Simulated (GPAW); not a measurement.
**Worked example: self-consistent single point of Y₃Mg (P1, 4 atoms in the cell) in GPAW**

Computed with PBEsol, GPAW PAW datasets PBEsol (made by gpaw-setup) (plane waves; GPAW).

Input:

```python
from ase import Atoms
from ase.units import GPa
from gpaw import GPAW

atoms = Atoms(['Y', 'Y', 'Y', 'Mg'],
              cell=[[3.536430, 0.000000, 0.000000],
                    [-1.768215, 3.062638, 0.000000],
                    [0.000000, 0.000000, 11.471280]],
              scaled_positions=[[0.001276, 0.000442, 0.498294],
                                [0.335985, 0.662958, 0.247710],
                                [0.332986, 0.674694, 0.751811],
                                [-0.003581, -0.004760, 0.002184]],
              pbc=True)

calc = GPAW(mode={'name': 'pw', 'ecut': 850},
            xc='PBEsol',
            kpts={'size': (6, 6, 2), 'gamma': True},
            occupations={'name': 'fermi-dirac', 'width': 0.1},
            nbands=-8,
            convergence={'density': 1e-05, 'energy': 1e-05},
            symmetry={'symmorphic': False, 'tolerance': 0.0005},
            maxiter=100)

atoms.calc = calc

energy = atoms.get_potential_energy()
print('Energy (eV):', round(energy, 6))
forces = atoms.get_forces()
print('Forces (eV/Ang):')
print(forces.round(5))
stress = atoms.get_stress()
print('Stress (GPa, Voigt):', (stress / GPa).round(4))
```

The program printed (abridged):

```
Input parameters:
  convergence: {density: 1e-05,
                energy: 1e-05}
  kpts: {gamma: True,
         size: (6, 6, 2)}
  maxiter: 100
  mode: {ecut: 850,
         name: pw}
  nbands: -8
  occupations: {name: fermi-dirac,
                width: 0.1}
  symmetry: {symmorphic: False,
             tolerance: 0.0005}
  xc: PBEsol

species:
  Y:
    name: Yttrium
    Z: 39.0
    valence: 11
    core: 28
    charge: 0.0
    file: Y.PBEsol.gz

    # Using partial waves for Y as LCAO basis

  Mg:
    name: Magnesium
    Z: 12.0
    valence: 10
    core: 2
    charge: 0.0
    file: Mg.PBEsol.gz

    # Using partial waves for Mg as LCAO basis

Reference energy: -281550.001499  # eV

Spin-paired calculation

Convergence criteria:
 Maximum [total energy] change in last 3 cyles: 1e-05 eV / valence electron
 Maximum integral of absolute [dens]ity change: 1e-05 electrons / valence electron
 Maximum integral of absolute [eigenst]ate change: 4e-08 eV^2 / valence electron
 Maximum number of scf [iter]ations: 100

Symmetries present (total): 1
Symmetries with fractional translations: 0
72 k-points: 6 x 6 x 2 Monkhorst-Pack grid + [1/12,1/12,1/4]
40 k-points in the irreducible part of the Brillouin zone
       k-points in crystal coordinates                weights
   0:     0.00000000    0.00000000    0.00000000          1/72
   1:     0.00000000    0.00000000    0.50000000          1/72
   2:     0.00000000    0.16666667    0.00000000          2/72
   [... 7 lines left out ...]
          ...
  39:     0.50000000    0.50000000    0.50000000          1/72

Wave functions: Plane wave expansion
  Cutoff energy: 850.000 eV
  Number of coefficients (min, max): 6970, 7038
  Pulay-stress correction: 0.000000 eV/Ang^3 (de/decut=0.000000)

Occupation numbers: Fermi-Dirac:
  width: 0.1000  # eV

Eigensolver

Densities:
  Coarse grid: 24*24*80 grid
  Fine grid: 48*48*160 grid
  Total Charge: 0.000000

Density mixing:
  Method: separate
  Backend: pulay
  Linear mixing parameter: 0.05
  old densities: 5
  Damping of long wavelength oscillations: 50

Hamiltonian:
  XC and Coulomb potentials evaluated on a 48*48*160 grid
  External potential:
    NoExternalPotential

XC parameters: PBEsol with 2 nearest neighbor stencil

Number of atoms: 4
Number of atomic orbitals: 47
Number of bands in calculation: 29
Number of valence electrons: 43
Bands to converge: occupied

Density initialized from atomic densities
  29 bands from LCAO basis set

Atomic positions and initial magnetic moments

Positions:
   0 Y      0.003731    0.001354    5.716070    ( 0.0000,  0.0000,  0.0000)
   1 Y      0.015935    2.030400    2.841551    ( 0.0000,  0.0000,  0.0000)
   2 Y     -0.015422    2.066343    8.624234    ( 0.0000,  0.0000,  0.0000)
   3 Mg    -0.004247   -0.014578    0.025053    ( 0.0000,  0.0000,  0.0000)

Unit cell:
           periodic     x           y           z      points  spacing
  1. axis:    yes    3.536430    0.000000    0.000000    24     0.1276
  2. axis:    yes   -1.768215    3.062638    0.000000    24     0.1276
  3. axis:    yes    0.000000    0.000000   11.471280    80     0.1434

  Lengths:   3.536430   3.536430  11.471280
  Angles:   90.000000  90.000000 120.000002

Effective grid spacing dv^(1/3) = 0.1392

     iter     time        total  log10-change:
                         energy   eigst   dens
iter:   1 --:--:--   -17.334036
iter:   2 --:--:--   -17.068900   -0.85  -1.36
iter:   3 --:--:--   -17.030721   -1.66  -1.50
iter:   4 --:--:--   -16.892050   -1.68  -1.53
iter:   5 --:--:--   -16.878104   -2.09  -1.72
iter:   6 --:--:--   -16.858608   -2.35  -1.82
iter:   7 --:--:--   -16.873706   -2.39  -2.12
iter:   8 --:--:--   -16.870509   -3.43  -2.42
iter:   9 --:--:--   -16.860397   -2.99  -2.45
iter:  10 --:--:--   -16.860513   -3.59  -2.65
iter:  11 --:--:--   -16.860342c  -4.73  -3.03
iter:  12 --:--:--   -16.860221c  -5.51  -3.11
iter:  13 --:--:--   -16.859983c  -5.03  -3.18
iter:  14 --:--:--   -16.860000c  -5.60  -3.48
iter:  15 --:--:--   -16.860037c  -6.08  -3.56
iter:  16 --:--:--   -16.860030c  -6.72  -3.65
iter:  17 --:--:--   -16.859987c  -6.11  -3.69
iter:  18 --:--:--   -16.859961c  -6.00  -3.76
iter:  19 --:--:--   -16.859974c  -5.93  -3.84
iter:  20 --:--:--   -16.859980c  -6.85  -4.16
iter:  21 --:--:--   -16.859983c  -7.42c -4.18
iter:  22 --:--:--   -16.859989c  -7.19  -4.34
iter:  23 --:--:--   -16.859985c  -8.00c -4.51
iter:  24 --:--:--   -16.859983c  -8.24c -4.73
iter:  25 --:--:--   -16.859983c  -8.74c -4.84
iter:  26 --:--:--   -16.859986c  -7.93c -4.90
iter:  27 --:--:--   -16.859987c  -8.80c -5.29c

Converged after 27 iterations.

Dipole moment: (-6.036575, 3.657944, -0.986625) |e|*Ang

Energy contributions relative to reference atoms: (reference = -281550.001499)

Kinetic:         -4.009469
Potential:       +6.868684
External:        +0.000000
XC:             -19.030949
Entropy (-ST):   -0.190882
Local:           -0.592812
SIC:             +0.000000
--------------------------
Free energy:    -16.955428
Extrapolated:   -16.859987

Showing only first 2 kpts
 Kpt  Band  Eigenvalues  Occupancy
  0    19      3.71890    2.00000
  0    20      5.63676    0.68359
  0    21      6.34098    0.00091
  0    22      6.94360    0.00000

  1    19      3.22203    2.00000
  1    20      5.51315    1.28249
  1    21      6.31411    0.00119
  1    22      7.02997    0.00000

Fermi level: 5.57123

No gap
No difference between direct/indirect transitions
Energy (eV): -16.859987

Forces in eV/Ang:
  0 Y    -0.00431    0.00444    0.06453
  1 Y    -0.01224    0.00415   -0.01124
  2 Y     0.01278   -0.02220    0.01486
  3 Mg    0.00378    0.01360   -0.06814

Stress tensor:
     0.008456    -0.000027    -0.000277
    -0.000027     0.009128     0.000357
    -0.000277     0.000357     0.014520
Stress (GPa, Voigt): [ 1.3549  1.4625  2.3263  0.0572 -0.0444 -0.0043]
```

The run converged in 27 iterations. GPAW prints stress with tension positive.

The starting cell comes from a database of computed structures (which also holds hypothetical and non-ambient phases and stackings), without a prior relaxation at this level. Its atoms were displaced at random from the sites of space group no. 187.

Cost on one core of a shared machine: roughly 4 min.
